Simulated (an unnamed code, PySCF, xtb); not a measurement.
Torsion C1–C2–B3–Br4 in C2H6BBr (SMILES CCBBr); at each angle all else is relaxed with GFN2-xTB, and the levels are single points there.
Geometry at 0° (charge 0, multiplicity 1):
```json
[
 {"atom": "C", "x (Å)": "-0.9270", "y (Å)": "0.7364", "z (Å)": "-0.1544"},
 {"atom": "C", "x (Å)": "-0.2095", "y (Å)": "-0.6135", "z (Å)": "-0.0788"},
 {"atom": "B", "x (Å)": "1.2208", "y (Å)": "-0.6259", "z (Å)": "0.5775"},
 {"atom": "Br", "x (Å)": "2.0116", "y (Å)": "0.9251", "z (Å)": "1.2345"},
 {"atom": "H", "x (Å)": "-1.0716", "y (Å)": "1.1524", "z (Å)": "0.8410"},
 {"atom": "H", "x (Å)": "-1.9027", "y (Å)": "0.6298", "z (Å)": "-0.6240"},
 {"atom": "H", "x (Å)": "-0.3455", "y (Å)": "1.4500", "z (Å)": "-0.7355"},
 {"atom": "H", "x (Å)": "-0.1335", "y (Å)": "-1.0337", "z (Å)": "-1.0894"},
 {"atom": "H", "x (Å)": "-0.8468", "y (Å)": "-1.3262", "z (Å)": "0.4593"},
 {"atom": "H", "x (Å)": "1.8274", "y (Å)": "-1.6264", "z (Å)": "0.6679"}
]
```

On the grid 0° to 330°, 300° is the highest and 0° the lowest point at MP2/CBS(cc-pVTZ, cc-pVQZ) + ΔCCSD(T)/cc-pVTZ.

Rows in 3-21G carry no dispersion term and start afresh at each structure; the Pople sets are all-electron and without relativity.

Programs: unnamed code (Gaussian basis) for Hartree–Fock, density functionals and correlated methods; PySCF for 3-21G rows, the dispersion terms; xtb for the GFN methods.

### Question
One of these levels gives 85.5 meV for the energy at 300° less that at 0°. Name it.
A. HF/3-21G
B. GFN2-xTB
C. SVWN5/def2-TZVPP
D. PBE-D4/def2-TZVPP

### Answer
C, SVWN5/def2-TZVPP. The others give 42.3 (GFN2-xTB), 23.9 (HF/3-21G), 59.3 (PBE-D4/def2-TZVPP)

The unnamed code is a first-principles code.
